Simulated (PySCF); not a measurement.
Gas-phase reaction: 2 WF5OH = WOF4 + WF6 + H2O

Computed with PySCF (xtb for GFN2) and rigid-rotor harmonic-oscillator thermochemistry at 1 bar. † marks an energy on the PBE0/def2-TZVP geometry and frequencies; other levels use their own. MP2 freezes the core. All species are closed-shell singlets. W: scalar-relativistic def2 core potential, no spin-orbit coupling. WF5OH: computed as isolated molecules; such fragments, hydroxides, amides, oligomers or adducts are transient or little studied in the gas. MP2 isn't extrapolated to the basis-set limit; its ΔH°(298 K) is -9.9 kJ in def2-SVP and -27.2 kJ in def2-TZVPP. The harmonic model lacks anharmonicity and excited electronic states, which grow with temperature; levels with a mode under 35 cm⁻¹ are left out. Soft modes under 120 cm⁻¹ make the harmonic entropy rough for WF5OH, WOF4. Warning, point group unlike the PBE0 one: WF5OH (GFN2-xTB).

ΔH° and ΔS° at 298 K: GFN2-xTB 301 kJ, 122 J/K; M06-2X/def2-TZVP† 31 kJ, 89 J/K; MP2/def2-SVP† -10 kJ, 89 J/K.

With the heat capacities included, give log10 K (1 bar) at 500, 1000, 1400, 1800, 2000 K from GFN2-xTB, M06-2X/def2-TZVP†, MP2/def2-SVP†.


| T (K) | GFN2-xTB | M06-2X/def2-TZVP† | MP2/def2-SVP† |
|---|---|---|---|
| 500 | -25.2 | 1.3 | 5.6 |
| 1000 | -9.9 | 2.6 | 4.7 |
| 1400 | -5.6 | 2.8 | 4.3 |
| 1800 | -3.3 | 2.8 | 4.0 |
| 2000 | -2.6 | 2.8 | 3.9 |
